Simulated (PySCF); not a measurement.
Gas-phase reaction: SiO + 3 H₂O + 2 F + SiO₂ → 2 SiF(OH)₃

Computed with PySCF and rigid-rotor harmonic-oscillator thermochemistry at 1 bar. † marks an energy on the PBE0/def2-TZVP geometry and frequencies; other levels use their own. MP2 and CCSD(T) freeze the core. 6-31G* has spherical d functions here. Open shells (unrestricted): F (multiplicity 2); the rest are closed-shell singlets. Spin-orbit splitting is ignored; it lowers the true energy and changes the entropy of F. B3LYP is the form with VWN-RPA correlation. SiF(OH)₃: computed as isolated molecules; such fragments, hydroxides, amides, oligomers or adducts are transient or little studied in the gas. MP2 isn't extrapolated to the basis-set limit. CCSD(T) isn't extrapolated to the basis-set limit. Warning, large T1 diagnostic: SiO, SiO₂ (CCSD(T)/def2-SVP†, CCSD(T)/def2-TZVPP†). Warning, point group unlike the PBE0 one: SiF(OH)₃ (B3LYP/6-31G*).

```tsv
level	ΔH°(298 K), kJ
B3LYP/6-31G*	-1816
CCSD(T)/def2-SVP†	…
CCSD(T)/def2-TZVPP†	-1849
HF/6-31G*	-1691
M06-2X/def2-TZVP†	…
MP2/def2-TZVPP†	…
PBE0/def2-QZVP†	-1871
PBE0/def2-SVP†	…
```

**Question.** What belongs in the gaps?

**Answer.** 
- CCSD(T)/def2-SVP†, ΔH°(298 K), kJ: -1731
- M06-2X/def2-TZVP†, ΔH°(298 K), kJ: -1959
- MP2/def2-TZVPP†, ΔH°(298 K), kJ: -1900
- PBE0/def2-SVP†, ΔH°(298 K), kJ: -1860
